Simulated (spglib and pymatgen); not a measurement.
**Cu3H2(OF2)2: one structure**

```cif
data_H4Cu6F8O4
_chemical_formula_sum 'Cu6 H4 O4 F8'
_space_group_name_H-M_alt 'P21/c'
_space_group_IT_number 14
_space_group_name_Hall '-P 2ybc'
_cell_length_a 5.60705
_cell_length_b 4.84982
_cell_length_c 9.88098
_cell_angle_alpha 90.000
_cell_angle_beta 121.071
_cell_angle_gamma 90.000
loop_
_space_group_symop_operation_xyz
  'x, y, z'
  '-x, -y, -z'
  '-x, y+1/2, -z+1/2'
  'x, -y+1/2, z+1/2'
loop_
_atom_site_label
_atom_site_type_symbol
_atom_site_symmetry_multiplicity
_atom_site_Wyckoff_symbol
_atom_site_fract_x
_atom_site_fract_y
_atom_site_fract_z
_atom_site_occupancy
Cu1 Cu 4 e 0.33657 0.46147 0.32556 1
Cu2 Cu 2 a 0.00000 0.00000 0.00000 1
H1 H 4 e 0.32675 0.36749 0.03695 1
O1 O 4 e 0.32414 0.16857 0.01093 1
F1 F 4 e 0.04187 0.21400 0.17867 1
F2 F 4 e 0.32649 0.64194 0.15049 1
```

Question: Which lines does a powder of this crystal give with Cu Kα radiation (λ = 1.54184 Å)?

Answer: Simulated powder pattern, Cu Kα, λ = 1.54184 Å (kinematic, ideal powder, no thermal factors, no anomalous dispersion; the 30 strongest lines at most, above 1 %, up to 2θ = 90°):

```tsv
2θ (°)	d (Å)	I/Imax (%)	hkl
21.11	4.208	100	(011)
24.28	3.665	23	(-1 1 1)
26.11	3.413	5.4	(110)
26.88	3.316	5.0	(-1 1 2)
31.66	2.826	51	(111)
31.98	2.798	22	(-2 0 2)
32.95	2.718	27	(-1 1 3)
34.74	2.582	12	(102)
36.52	2.461	21	(-1 0 4)
37.07	2.425	11	(020)
37.09	2.424	8.1	(-2 1 2)
38.08	2.363	34	(-2 1 1)
39.19	2.299	8.6	(-2 1 3)
39.54	2.279	4.7	(112)
41.14	2.194	9.3	(-1 1 4)
45.61	1.989	6.6	(121)
48.85	1.864	6.0	(113)
49.75	1.833	24	(-2 2 2)
50.65	1.802	8.0	(-1 1 5)
51.71	1.768	25	(122)
53.02	1.727	19	(-1 2 4)
55.97	1.643	6.4	(-3 1 1)
57.57	1.601	15	(300)
57.68	1.598	11	(015)
58.43	1.580	10	(-3 1 5)
61.18	1.515	11	(-3 0 6)
64.22	1.450	7.9	(-1 3 3)
66.26	1.411	8.4	(006)
69.34	1.355	6.2	(-2 1 7)
79.00	1.212	5.6	(-4 2 4)
```

The structure is the DFT-relaxed one (GGA, GGA+U or r2SCAN) of Materials Project entry mp-643793. (spglib and pymatgen; tolerance 0.01 Å.)
